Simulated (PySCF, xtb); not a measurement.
2,3-dichlorobuta-1,3-diene (C4H4Cl2), SMILES C=C(Cl)C(=C)Cl.

GFN2-xTB in xtb at its own geometry gives an orbital gap of 3.47 eV and a dipole moment of 0.00 D.

Coordinates come from a B3LYP-D3(BJ)/def2-SVP optimisation. The values are those of a single conformer.

Problem. What does ωB97X/def2-TZVP run with PySCF give? (The exact figures need the calculation; the answer reports its results.)

Solution. gap 10.00 eV (levels -9.54 and 0.46 eV), dipole 0.00 D.
